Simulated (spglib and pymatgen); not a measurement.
Simulated powder pattern, Cu Kα, λ = 1.54184 Å (kinematic, ideal powder, no thermal factors, no anomalous dispersion; the 14 strongest lines at most, above 1 %, up to 2θ = 90°):

| 2θ (°) | I/Imax (%) |
|---|---|
| 18.75 | 11 |
| 27.02 | 33 |
| 32.78 | 13 |
| 38.03 | 24 |
| 39.14 | 29 |
| 42.98 | 100 |
| 51.95 | 7.6 |
| 55.09 | 9.2 |
| 55.71 | 15 |
| 68.71 | 16 |
| 73.57 | 20 |
| 75.29 | 4.2 |
| 82.03 | 20 |
| 84.57 | 14 |

To which candidate does the pattern belong?
(A) ZnS, R3m, hexagonal axes (No. 160), a = b = 3.8061 Å, c = 28.0558 Å, α = β = 90.00°, γ = 120.00°
(B) ZnAu3, I4₁/acd, origin choice 1 (No. 142), a = b = 5.6381 Å, c = 33.5134 Å, α = β = γ = 90.00°
(C) Zn3Au, P6₃/mmc (No. 194), a = b = 5.4643 Å, c = 4.6034 Å, α = β = 90.00°, γ = 120.00°
(D) CuAu3, I4/mmm (No. 139), a = b = 3.9813 Å, c = 8.1642 Å, α = β = γ = 90.00°

C, Zn3Au, P6₃/mmc (No. 194), a = b = 5.4643 Å, c = 4.6034 Å, α = β = 90.00°, γ = 120.00°

Other candidates: CuAu3, DFT-relaxed, Materials Project mp-1184018; ZnS, DFT-relaxed, Materials Project mp-555763; ZnAu3, DFT-relaxed, Materials Project mp-669566.

Structure: Materials Project mp-1188000, relaxed with DFT. (spglib and pymatgen; tolerance 0.01 Å.)
